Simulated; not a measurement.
# Convergence study of shifted k-point meshes for W (Im-3m, 1 atom in the cell)

```xyz
1
Lattice="-1.5721 1.5721 1.5721 1.5721 -1.5721 1.5721 1.5721 1.5721 -1.5721" Properties=species:S:1:pos:R:3 pbc="T T T"
W      0.0000     0.0000     0.0000
```

Computed with PBE (plane waves, PAW).

Base settings: basis.ecutwfc = 420 eV; kpoints.mp_grid.grid = 15 15 15; hamiltonian.xc = pbe; hamiltonian.pseudopotentials = {kind: paw} (the program's default PAW files); scf.occupations.method = fermi_dirac; scf.occupations.width = 0.1 eV.

In this ladder: kpoints.mp_grid.shift = 0.5 0.5 0.5.

The count of work is k-points × plane waves × bands × iterations; it is no time. 

The starting cell has typed, rounded lattice constants, without a prior relaxation at this level. Its lattice was rescaled by up to half a per cent. Spin polarisation is off. In the base run, with a pressure of about 12 GPa the cell is away from its equilibrium volume at this level. The program's pressure includes its estimate of the finite-basis (Pulay) stress.

Steps (kpoints.mp_grid.grid): 3 3 3; 4 4 4; 5 5 5; 6 6 6; 7 7 7; 8 8 8; 9 9 9; 10 10 10; 11 11 11; 13 13 13; 14 14 14; 15 15 15; 17 17 17; 19 19 19; 21 21 21; 23 23 23; 26 26 26; 29 29 29; 32 32 32; 35 35 35; 39 39 39; 43 43 43; 48 48 48.

**Question.** What is the coarsest kpoints.mp_grid.grid that holds the pressure within 1 GPa of the last step, with all finer ones?

**Answer.** 6 6 6, at 0.0051 of the last step's count of work; the step before is off by 2.4 GPa.

**Question.** What is the coarsest kpoints.mp_grid.grid that holds the free energy within 2 meV/atom of the last step, with all finer ones?

**Answer.** 17 17 17, at 0.060 of the last step's count of work; the step before is off by 3.4 meV/atom.

| kpoints.mp_grid.grid | free energy less the last step's (meV/atom) | pressure (GPa) | count of work / last |
|---|---|---|---|
| 3 3 3 | 293.47 | 18.02 | 0.0015 |
| 4 4 4 | -204.24 | 8.96 | 0.0022 |
| 5 5 5 | 100.86 | 14.65 | 0.0036 |
| 6 6 6 | 41.14 | 12.64 | 0.0051 |
| 7 7 7 | -27.37 | 12.81 | 0.0073 |
| 8 8 8 | 4.10 | 12.58 | 0.0094 |
| 9 9 9 | 36.04 | 12.90 | 0.013 |
| 10 10 10 | -1.56 | 11.76 | 0.016 |
| 11 11 11 | -17.19 | 11.52 | 0.020 |
| 13 13 13 | 8.07 | 12.38 | 0.030 |
| 14 14 14 | -2.75 | 12.34 | 0.036 |
| 15 15 15 | -3.36 | 12.29 | 0.044 |
| 17 17 17 | 0.33 | 12.30 | 0.060 |
| 19 19 19 | 1.05 | 12.36 | 0.080 |
| 21 21 21 | -1.32 | 12.19 | 0.10 |
| 23 23 23 | 1.30 | 12.32 | 0.13 |
| 26 26 26 | -0.08 | 12.29 | 0.18 |
| 29 29 29 | -0.50 | 12.28 | 0.25 |
| 32 32 32 | -0.42 | 12.26 | 0.32 |
| 35 35 35 | -0.05 | 12.28 | 0.41 |
| 39 39 39 | -0.15 | 12.28 | 0.56 |
| 43 43 43 | -0.12 | 12.28 | 0.73 |
| 48 48 48 | 0.00 | 12.28 | 1.0 |

Keys are those of the program.
